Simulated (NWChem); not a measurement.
System meant: C$_{3}$H$_{7}$FOSi; SMILES C=C[Si@H](F)CO

Here is an NWChem input.

```
start job
memory heap 200 mb stack 900 mb global 1100 mb
geometry units angstroms noautoz
  C      0.113563    -2.629375    -0.508383
  C      0.757378    -1.691104     0.216685
  Si     0.015723    -0.014576     0.560604
  F     -1.522469    -0.013547    -0.059256
  C      0.830928     1.435174    -0.354799
  O     -0.007292     2.585525    -0.248507
  H     -0.897917    -2.448248    -0.910827
  H      0.560412    -3.614878    -0.726156
  H      1.766958    -1.923256     0.606378
  H     -0.099013     0.280282     2.028714
  H      1.810960     1.692629     0.101735
  H      1.050915     1.150276    -1.415077
  H     -0.886743     2.317350    -0.577688
end
basis spherical
  * library def2-svp
end
dft
  xc xpbe96 cpbe96
  iterations 4
  mulliken
end
task dft energy
```

End of the output:

```
    Atom       Charge   Shell Charges
 -----------   ------   -------------------------------------------------------
    1 C    6     6.07   1.97  0.62  0.33  1.85  1.24  0.07
    2 C    6     6.19   1.97  0.63  0.35  1.85  1.33  0.06
    3 Si  14    13.41   2.00  1.93  0.66  0.31  5.81  1.28  0.92  0.52
    4 F    9     9.21   1.98  1.02  0.78  3.20  2.23  0.00
    5 C    6     6.12   1.96  0.61  0.34  1.86  1.24  0.11
    6 O    8     8.13   1.97  0.89  0.60  2.69  1.95  0.02
    7 H    1     0.97   0.63  0.27  0.07
    8 H    1     0.97   0.63  0.27  0.07
    9 H    1     0.96   0.62  0.27  0.07
   10 H    1     1.10   0.64  0.43  0.02
   11 H    1     0.97   0.64  0.27  0.07
   12 H    1     0.98   0.64  0.28  0.07
   13 H    1     0.92   0.56  0.18  0.18

 center of mass
 --------------
 x =  -0.08432770 y =   0.04745663 z =   0.01664796

 moments of inertia (a.u.)
 ------------------
        1088.616287957046           0.000000000000           0.000000000000
           0.000000000000         327.441775674391          -0.000000000000
           0.000000000000          -0.000000000000        1250.443458654354

     Multipole analysis of the density
     ---------------------------------

     L   x y z        total         alpha         beta         nuclear
     -   - - -        -----         -----         ----         -------
     0   0 0 0     -0.000000    -28.000000    -28.000000     56.000000

     1   1 0 0      0.463658      0.231829      0.231829     -0.000000
     1   0 1 0     -0.565083     -0.282542     -0.282542      0.000000
     1   0 0 1     -0.156685     -0.078343     -0.078343     -0.000000

     2   2 0 0    -31.134333    -83.166438    -83.166438    135.198544
     2   1 1 0     -1.819612     -0.408560     -0.408560     -1.002491
     2   1 0 1      1.233093      0.308712      0.308712      0.615670
     2   0 2 0    -34.709727   -297.628850   -297.628850    560.547973
     2   0 1 1     -0.396409     -1.829434     -1.829434      3.262459
     2   0 0 2    -32.248125    -44.140351    -44.140351     56.032578

 ------------------------------------------------------------------------
 dft energy failed                                                                                  0
 ------------------------------------------------------------------------
 ------------------------------------------------------------------------
  current input line :
    26: task dft energy
 ------------------------------------------------------------------------
 ------------------------------------------------------------------------
 This type of error is most commonly associated with calculations not reaching convergence criteria
 ------------------------------------------------------------------------
 For more information see the NWChem manual at https://nwchemgit.github.io

0:dft energy failed:Received an Error in Communication
```

### Question
What is wrong, and how is it mended?

### Answer
The run did not converge; its last values are not results. Cause: the SCF was allowed too few iterations. This input runs:
```
start job
memory heap 200 mb stack 900 mb global 1100 mb
geometry units angstroms noautoz
  C      0.113563    -2.629375    -0.508383
  C      0.757378    -1.691104     0.216685
  Si     0.015723    -0.014576     0.560604
  F     -1.522469    -0.013547    -0.059256
  C      0.830928     1.435174    -0.354799
  O     -0.007292     2.585525    -0.248507
  H     -0.897917    -2.448248    -0.910827
  H      0.560412    -3.614878    -0.726156
  H      1.766958    -1.923256     0.606378
  H     -0.099013     0.280282     2.028714
  H      1.810960     1.692629     0.101735
  H      1.050915     1.150276    -1.415077
  H     -0.886743     2.317350    -0.577688
end
basis spherical
  * library def2-svp
end
dft
  xc xpbe96 cpbe96
  iterations 150
  mulliken
end
task dft energy
```
It converges to -582.31150 Ha (PBE/def2-SVP).
